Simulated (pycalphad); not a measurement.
All values are pycalphad results on the COST 507 light-alloy database (1999) (1 atm), not direct measurements. The data set is of 1999 and partly superseded. Phase fractions are per mole of atoms. Diffusion is slow at the low end, where real alloys seldom reach equilibrium.

### Question
Give the equilibrium state of Zn-0.21Cu (at.%) at 300 K.

### Answer
hcp (Zn), fraction 0.991, with 0.08 Cu at.%; hcp, fraction 0.009, with 15.5 Cu at.%.

In Cu-Zn the hcp model also describes the ε phase near CuZn₄.
